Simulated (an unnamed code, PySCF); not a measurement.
C3H11ClSi2, SMILES CC[Si@@](C)([SiH3])Cl. Atoms are numbered in the order given.

```xyz
17

C     -2.0656    -1.1332     1.5309
C     -0.5549    -0.8851     1.4882
Si     0.0065     0.2526     0.0958
C     -0.8480     1.9197     0.1706
Si     2.3428     0.4550     0.0175
Cl    -0.5496    -0.6579    -1.7182
H     -2.6267    -0.2006     1.7042
H     -2.3366    -1.8332     2.3374
H     -2.4226    -1.5627     0.5814
H     -0.2022    -0.4408     2.4388
H     -0.0088    -1.8399     1.3823
H     -0.5324     2.5652    -0.6635
H     -0.6094     2.4360     1.1156
H     -1.9417     1.7984     0.1096
H      2.9736    -0.8939    -0.1180
H      2.7511     1.2978    -1.1483
H      2.8648     1.0960     1.2673
```
Charge 0, spin multiplicity 1.

Geometry optimised at r2SCAN-D4/def2-SVP. The structure was generated by enumeration; whether it is a known compound was not checked. The values are those of a single conformer.

Two levels are set side by side: PBE-D3(BJ)/def2-SVP (unnamed code) and r2SCAN-D4/def2-SVP (unnamed code). Each level has its own optimised geometry; the coordinates shown are those of the second. Frequencies come from the Hessian of PySCF at each geometry. Differences are taken from unrounded values.

| quantity | r2SCAN-D4 |
|---|---|
| mean bond length (Å) | 1.441 |
| bond C1–C2 (Å) | 1.532 |
| bond C2–Si3 (Å) | 1.884 |
| bond Si3–C4 (Å) | 1.875 |
| bond Si3–Si5 (Å) | 2.346 |
| bond Si3–Cl6 (Å) | 2.105 |
| bond C1–H7 (Å) | 1.102 |
| bond C1–H8 (Å) | 1.102 |
| bond C1–H9 (Å) | 1.102 |
| bond C2–H10 (Å) | 1.107 |
| bond C2–H11 (Å) | 1.105 |
| bond C4–H12 (Å) | 1.101 |
| bond C4–H13 (Å) | 1.103 |
| bond C4–H14 (Å) | 1.102 |
| bond Si5–H15 (Å) | 1.495 |
| bond Si5–H16 (Å) | 1.495 |
| bond Si5–H17 (Å) | 1.499 |
| highest harmonic wavenumber (cm⁻¹) | 3148 |
| mean harmonic wavenumber (cm⁻¹) | 1257 |
| zero-point energy (kcal/mol) | 80.87 |

**Question.** What does PBE-D3(BJ) give, and how far is it from r2SCAN-D4? (The exact figures need the calculation; the answer reports its results.)

**Answer.** 
```
quantity                            PBE-D3(BJ)  PBE-D3(BJ) minus r2SCAN-D4
----------------------------------  ----------  --------------------------
mean bond length (Å)                     1.449                       0.008
bond C1–C2 (Å)                           1.535                       0.003
bond C2–Si3 (Å)                          1.895                       0.011
bond Si3–C4 (Å)                          1.886                       0.011
bond Si3–Si5 (Å)                         2.352                       0.006
bond Si3–Cl6 (Å)                         2.113                       0.008
bond C1–H7 (Å)                           1.109                       0.007
bond C1–H8 (Å)                           1.109                       0.007
bond C1–H9 (Å)                           1.109                       0.007
bond C2–H10 (Å)                          1.114                       0.007
bond C2–H11 (Å)                          1.111                       0.006
bond C4–H12 (Å)                          1.108                       0.007
bond C4–H13 (Å)                          1.110                       0.007
bond C4–H14 (Å)                          1.109                       0.007
bond Si5–H15 (Å)                         1.506                       0.010
bond Si5–H16 (Å)                         1.506                       0.010
bond Si5–H17 (Å)                         1.509                       0.011
highest harmonic wavenumber (cm⁻¹)        3086                         -62
mean harmonic wavenumber (cm⁻¹)           1226                         -31
zero-point energy (kcal/mol)             78.85                       -2.02
```
